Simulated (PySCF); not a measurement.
Gas-phase reaction: TiO2 + 4 H + O2 → Ti(OH)4

Method: PySCF energies plus ideal-gas RRHO corrections (1 bar). † marks an energy on the PBE0/def2-TZVP geometry and frequencies; other levels use their own. MP2 freezes the core. Open shells (unrestricted): H (multiplicity 2), O2 (multiplicity 3); the rest are closed-shell singlets. Ti(OH)4: computed as isolated molecules; such fragments, hydroxides, amides, oligomers or adducts are transient or little studied in the gas. MP2 isn't extrapolated to the basis-set limit; its ΔH°(298 K) is -1642.2 kJ in def2-SVP and -1725.2 kJ in def2-TZVPP. The harmonic model lacks anharmonicity and excited electronic states, which grow with temperature; levels with a mode under 35 cm⁻¹ are left out.

ΔH° and ΔS° at 298 K: BLYP/def2-TZVP† -1735 kJ, -555 J/K; HF/def2-TZVP† -1679 kJ, -555 J/K; M06-2X/def2-TZVP† -1884 kJ, -555 J/K; MP2/def2-TZVPP† -1725 kJ, -555 J/K; PBE/def2-SVP -1707 kJ, -557 J/K; PBE/def2-TZVP† -1723 kJ, -555 J/K.

**Question.** With the heat capacities included, give log10 K (1 bar) at 600, 1000, 1200, 1400, 2500 K from BLYP/def2-TZVP†, HF/def2-TZVP†, M06-2X/def2-TZVP†, MP2/def2-TZVPP†, PBE/def2-SVP, PBE/def2-TZVP†.

**Answer.** 
```tsv
T (K)	BLYP/def2-TZVP†	HF/def2-TZVP†	M06-2X/def2-TZVP†	MP2/def2-TZVPP†	PBE/def2-SVP	PBE/def2-TZVP†
600	121.9	117.1	134.9	121.1	119.3	120.9
1000	61.4	58.5	69.2	60.9	59.8	60.8
1200	46.3	43.8	52.8	45.8	44.9	45.7
1400	35.4	33.4	41.0	35.1	34.3	35.0
2500	7.0	5.9	10.1	6.8	6.3	6.8
```
